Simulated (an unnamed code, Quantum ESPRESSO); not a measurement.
# Band offsets of the CuCl/ZnS(110) superlattice, 5 + 5 layers, a = 5.326 Å, part 2 of 8

Wanted: the band alignment of the CuCl/ZnS(110) superlattice, 5 + 5 layers, a = 5.326 Å.

Quantum ESPRESSO 7.5; plane-wave DFT, LDA, GBRV ultrasoft pseudopotentials; cross-check by the unnamed code with PAW datasets.

So far: The starting structure; The superlattice in the unnamed code, atoms held.

## Step 3: Ground state of bulk CuCl

Each bulk is run alone at the common lattice constant, to place its band edges against its own mean potential.

Level of this step: plane-wave DFT, LDA, GBRV ultrasoft pseudopotentials (Quantum ESPRESSO 7.5).

System of this step: CuCl, zinc blende at a = 5.326 Å. It takes space group F-43m (No. 216, cubic). Conventional cell: a = 5.326 Å, b = 5.326 Å, c = 5.326 Å, α = 90.00°, β = 90.00°, γ = 90.00°. Cu has 4 Cl at 2.31 Å nearest. Cl has 4 Cu at 2.31 Å nearest. Farther neighbours and most contacts between anions are not listed.

Contents of a.in:

```
&control
  prefix = 'a'
  outdir = './out'
  pseudo_dir = './pseudo'
  calculation = 'scf'
  tprnfor = .true.
/
&system
  ibrav = 0
  nat = 4
  ntyp = 2
  ecutwfc = 40
  ecutrho = 200
  occupations = 'smearing'
  smearing = 'fd'
  degauss = 0.002
/
&electrons
  conv_thr = 1e-07
  mixing_beta = 0.5
  electron_maxstep = 120
/
ATOMIC_SPECIES
  Cu  63.5460  cu_lda_v1.2.uspp.F.UPF
  Cl  35.4500  cl_lda_v1.4.uspp.F.UPF
CELL_PARAMETERS angstrom
  5.32600000000000 0.00000000000000 0.00000000000000
  0.00000000000000 3.76605071659955 0.00000000000000
  0.00000000000000 0.00000000000000 3.76605071659955
ATOMIC_POSITIONS crystal
  Cu  0.000000000000 0.000000000000 0.000000000000
  Cl  0.250000000000 0.500000000000 0.000000000000
  Cu  0.500000000000 0.500000000000 0.500000000000
  Cl  0.750000000000 0.000000000000 0.500000000000
K_POINTS automatic
  6 8 8 0 0 0
```

Started as:

```console
$ OMP_NUM_THREADS=1 mpirun -n 4 pw.x -nk 4 -in a.in > a.out
```

Log:

```text
Program PWSCF v.7.5 starts
[citation notice left out]

     Parallel version (MPI & OpenMP), running on       4 processor cores
     Number of MPI processes:                 4
     Threads/MPI process:                     1

     MPI processes distributed on     1 nodes
[...]
Current dimensions of program PWSCF are:
     Max number of different atomic species (ntypx) = 10
     Max number of k-points (npk) =  40000
     Max angular momentum in pseudopotentials (lmaxx) =  4
     Found identity + ( -0.5000 -0.5000 -0.5000) symmetry
     This is a supercell, fractional translations are disabled
     Message from routine setup:
     using ibrav=0 with symmetry is DISCOURAGED, use correct ibrav instead

     K-points division:     npool     =       4
     Subspace diagonalization in iterative solution of the eigenvalue problem:
     a serial algorithm will be used

     G-vector sticks info
     --------------------
     sticks:   dense  smooth     PW     G-vecs:    dense   smooth      PW
     Sum        1141     913    277                24265    17401    2983

     Using Slab Decomposition

     bravais-lattice index     =            0
     lattice parameter (alat)  =      10.0647  a.u.
     unit-cell volume          =     509.7651 (a.u.)^3
     number of atoms/cell      =            4
     number of atomic types    =            2
     number of electrons       =        52.00
     number of Kohn-Sham states=           31
     kinetic-energy cutoff     =      40.0000  Ry
     charge density cutoff     =     200.0000  Ry
     scf convergence threshold =      1.0E-07
     mixing beta               =       0.5000
     number of iterations used =            8  plain     mixing
     Exchange-correlation=  SLA  PZ   NOGX NOGC
                           (   1   1   0   0   0   0   0)

     celldm(1)=  10.064681  celldm(2)=   0.000000  celldm(3)=   0.000000
     celldm(4)=   0.000000  celldm(5)=   0.000000  celldm(6)=   0.000000

     crystal axes: (cart. coord. in units of alat)
               a(1) = (   1.000000   0.000000   0.000000 )
               a(2) = (   0.000000   0.707107   0.000000 )
               a(3) = (   0.000000   0.000000   0.707107 )

     reciprocal axes: (cart. coord. in units 2 pi/alat)
               b(1) = (  1.000000  0.000000  0.000000 )
               b(2) = (  0.000000  1.414214  0.000000 )
               b(3) = (  0.000000  0.000000  1.414214 )

     PseudoPot. # 1 for Cu read from file:
     ./pseudo/cu_lda_v1.2.uspp.F.UPF
     Pseudo is Ultrasoft + core correction, Zval = 19.0
     Generated by new atomic code, or converted to UPF format
     Using radial grid of  867 points,  6 beta functions with:
                l(1) =   0
                l(2) =   0
                l(3) =   1
                l(4) =   1
                l(5) =   2
                l(6) =   2
     Q(r) pseudized with  8 coefficients,  rinner =    1.150   1.150   1.150
                                                       1.150   1.150

     PseudoPot. # 2 for Cl read from file:
     ./pseudo/cl_lda_v1.4.uspp.F.UPF
     Pseudo is Ultrasoft + core correction, Zval =  7.0
     Generated by new atomic code, or converted to UPF format
     Using radial grid of  909 points,  6 beta functions with:
                l(1) =   0
                l(2) =   0
                l(3) =   1
                l(4) =   1
                l(5) =   2
                l(6) =   2
     Q(r) pseudized with  8 coefficients,  rinner =    1.300   1.300   1.300
                                                       1.300   1.300

     atomic species   valence    mass     pseudopotential
     Cu               19.00    63.54600     Cu( 1.00)
     Cl                7.00    35.45000     Cl( 1.00)

      8 Sym. Ops. (no inversion) found

   Cartesian axes

     site n.     atom                  positions (alat units)
         1        Cu     tau(   1) = (   0.0000000   0.0000000   0.0000000  )
         2        Cl     tau(   2) = (   0.2500000   0.3535534   0.0000000  )
         3        Cu     tau(   3) = (   0.5000000   0.3535534   0.3535534  )
         4        Cl     tau(   4) = (   0.7500000   0.0000000   0.3535534  )

     number of k points=    60  Fermi-Dirac smearing, width (Ry)=  0.0020
                       cart. coord. in units 2pi/alat
        k(    1) = (   0.0000000   0.0000000   0.0000000), wk =   0.0052083
        k(    2) = (   0.0000000   0.0000000   0.1767767), wk =   0.0208333
        k(    3) = (   0.0000000   0.0000000   0.3535534), wk =   0.0208333
        k(    4) = (   0.0000000   0.0000000   0.5303301), wk =   0.0208333
        k(    5) = (   0.0000000   0.0000000  -0.7071068), wk =   0.0104167
        k(    6) = (   0.0000000   0.1767767   0.1767767), wk =   0.0208333
        k(    7) = (   0.0000000   0.1767767   0.3535534), wk =   0.0416667
        k(    8) = (   0.0000000   0.1767767   0.5303301), wk =   0.0416667
        k(    9) = (   0.0000000   0.1767767  -0.7071068), wk =   0.0208333
        k(   10) = (   0.0000000   0.3535534   0.3535534), wk =   0.0208333
[...]
k(   60) = (  -0.5000000  -0.7071068  -0.7071068), wk =   0.0052083

     Dense  grid:    24265 G-vectors     FFT dimensions: (  45,  36,  36)

     Smooth grid:    17401 G-vectors     FFT dimensions: (  45,  30,  30)

     Initial potential from superposition of free atoms

     starting charge      50.0000, renormalised to      52.0000

     negative rho (up, down):  3.128E-02 0.000E+00
     Starting wfcs are   34 randomized atomic wfcs

     Self-consistent Calculation

     iteration #  1     ecut=    40.00 Ry     beta= 0.50
     Davidson diagonalization with overlap
     ethr =  1.00E-02,  avg # of iterations =  4.2

     negative rho (up, down):  2.949E-02 0.000E+00

     total energy              =    -872.62393497 Ry
     estimated scf accuracy    <       2.21652981 Ry

     iteration #  2     ecut=    40.00 Ry     beta= 0.50
[...]
negative rho (up, down):  2.913E-02 0.000E+00

[...]
total energy              =    -873.41633924 Ry
     estimated scf accuracy    <       3.27972107 Ry

     iteration #  3     ecut=    40.00 Ry     beta= 0.50
[...]
negative rho (up, down):  2.896E-02 0.000E+00

[...]
total energy              =    -873.71855497 Ry
     estimated scf accuracy    <       0.20855823 Ry

     iteration #  4     ecut=    40.00 Ry     beta= 0.50
[...]
negative rho (up, down):  2.856E-02 0.000E+00

[...]
total energy              =    -873.76533311 Ry
     estimated scf accuracy    <       0.03393820 Ry

     iteration #  5     ecut=    40.00 Ry     beta= 0.50
[...]
negative rho (up, down):  2.841E-02 0.000E+00

[...]
total energy              =    -873.77927854 Ry
     estimated scf accuracy    <       0.04815019 Ry

     iteration #  6     ecut=    40.00 Ry     beta= 0.50
[...]
negative rho (up, down):  2.837E-02 0.000E+00

[...]
total energy              =    -873.77957109 Ry
     estimated scf accuracy    <       0.01157974 Ry

     iteration #  7     ecut=    40.00 Ry     beta= 0.50
[...]
negative rho (up, down):  2.830E-02 0.000E+00

[...]
total energy              =    -873.77973468 Ry
     estimated scf accuracy    <       0.00214471 Ry

     iteration #  8     ecut=    40.00 Ry     beta= 0.50
[...]
negative rho (up, down):  2.821E-02 0.000E+00

[...]
total energy              =    -873.78050272 Ry
     estimated scf accuracy    <       0.00121095 Ry

     iteration #  9     ecut=    40.00 Ry     beta= 0.50
[...]
negative rho (up, down):  2.821E-02 0.000E+00

[...]
total energy              =    -873.78055382 Ry
     estimated scf accuracy    <       0.00021456 Ry

     iteration # 10     ecut=    40.00 Ry     beta= 0.50
[...]
negative rho (up, down):  2.820E-02 0.000E+00

[...]
total energy              =    -873.78057548 Ry
     estimated scf accuracy    <       0.00003717 Ry

     iteration # 11     ecut=    40.00 Ry     beta= 0.50
[...]
negative rho (up, down):  2.819E-02 0.000E+00

[...]
total energy              =    -873.78057762 Ry
     estimated scf accuracy    <       0.00000670 Ry

     iteration # 12     ecut=    40.00 Ry     beta= 0.50
[...]
negative rho (up, down):  2.819E-02 0.000E+00

[...]
total energy              =    -873.78057957 Ry
     estimated scf accuracy    <       0.00000029 Ry

     iteration # 13     ecut=    40.00 Ry     beta= 0.50
[...]
negative rho (up, down):  2.817E-02 0.000E+00

[...]
End of self-consistent calculation

          k = 0.0000 0.0000 0.0000 (  2173 PWs)   bands (ev):

  -102.9723-102.9717 -60.8613 -60.8610 -60.8610 -60.8604 -60.8604 -60.8604
    -9.6834  -8.9848   0.5880   2.2483   2.2483   2.3387   2.3388   2.3388
     5.5411   5.6993   5.6993   5.8218   5.9072   6.1334   6.1334   7.4177
     7.4177   7.4177   7.8901  10.6904  11.8452  13.9787  13.9787

          k = 0.0000 0.0000 0.1768 (  2191 PWs)   bands (ev):

  -102.9723-102.9717 -60.8612 -60.8610 -60.8610 -60.8604 -60.8604 -60.8604
    -9.6349  -8.9848   0.6837   2.0542   2.1292   2.2644   2.3277   2.3506
     5.5038   5.6796   5.7034   5.7767   5.8599   6.2043   6.2137   7.1028
     7.2948   7.3883   8.4359  10.9894  12.0718  13.7118  14.1048

          k = 0.0000 0.0000 0.3536 (  2188 PWs)   bands (ev):

  -102.9723-102.9717 -60.8612 -60.8611 -60.8609 -60.8606 -60.8605 -60.8604
    -9.5036  -8.9971   0.9412   1.6333   1.6672   2.2691   2.3061   2.3773
     5.4375   5.6394   5.7223   5.7772   5.8680   6.2219   6.3935   6.7381
     6.9486   7.2920   9.3889  11.5102  12.6057  13.3282  14.4337

          k = 0.0000 0.0000 0.5303 (  2178 PWs)   bands (ev):

  -102.9723-102.9717 -60.8612 -60.8611 -60.8609 -60.8607 -60.8605 -60.8604
    -9.3290  -9.0498   1.1131   1.2408   1.4645   2.1052   2.3555   2.3971
     5.5119   5.6166   5.6961   5.7609   6.0263   6.1741   6.3583   6.5616
     6.6288   7.1197  10.4664  11.8682  12.8049  13.2803  14.0087

          k = 0.0000 0.0000-0.7071 (  2194 PWs)   bands (ev):

  -102.9723-102.9717 -60.8613 -60.8611 -60.8609 -60.8608 -60.8605 -60.8604
    -9.1637  -9.1637   1.0458   1.0458   1.8058   1.8059   2.3907   2.3908
     5.6362   5.6364   5.7124   5.7126   6.0757   6.0757   6.3010   6.3011
     6.8855   6.8857  11.4454  11.4455  13.2264  13.2264  13.7750

          k = 0.0000 0.1768 0.1768 (  2176 PWs)   bands (ev):

  -102.9723-102.9717 -60.8612 -60.8610 -60.8610 -60.8605 -60.8604 -60.8604
    -9.5880  -8.9831   0.7774   1.9533   1.9801   2.2028   2.3227   2.3227
     5.5051   5.6365   5.6742   5.7295   5.8919   6.1246   6.3583   7.0511
     7.1943   7.1943   8.8485  11.3424  12.2449  13.3024  14.4150

[...]
the Fermi energy is     7.6758 ev

!    total energy              =    -873.78057976 Ry
     estimated scf accuracy    <       0.00000003 Ry
     smearing contrib. (-TS)   =      -0.00000008 Ry
     internal energy E=F+TS    =    -873.78057968 Ry

     The total energy is F=E-TS. E is the sum of the following terms:
     one-electron contribution =    -764.55173328 Ry
     hartree contribution      =     402.18149161 Ry
     xc contribution           =     -95.47895423 Ry
     ewald contribution        =    -415.93138379 Ry

     convergence has been achieved in  13 iterations

     negative rho (up, down):  2.817E-02 0.000E+00

     Forces acting on atoms (cartesian axes, Ry/au):

     atom    1 type  1   force =     0.00000000    0.00000000    0.00000000
     atom    2 type  2   force =    -0.00000031    0.00000000    0.00000000
     atom    3 type  1   force =     0.00000000    0.00000000    0.00000000
     atom    4 type  2   force =     0.00000031    0.00000000    0.00000000

     Total force =     0.000000     Total SCF correction =     0.000043
     SCF correction compared to forces is large: reduce conv_thr to get better values

[...]
=------------------------------------------------------------------------------=
   JOB DONE.
=------------------------------------------------------------------------------=
```

Read from the output:

```
free energy  : -11888.3904 eV
Fermi energy : 7.676 eV
```

The run needed 13 iterations to bring the estimated error under 1e-07 Ry.

(Continued in part 3 of 8.)

[Logs are printed without paths, hosts, clocks, repeated set-up lines and the standing remarks that a program may print on its own settings, such as how far it seeks lower states.]

[Hosts, paths, dates, database ids (printed as entryN), source tags and the programs' standing remarks are cut or masked in the printed files.]

[Maps of the electrostatic potential energy from the unnamed code leave out the sawtooth potential of an applied field or a dipole correction, so their vacuum need not be flat; planar profiles and work functions include it.]
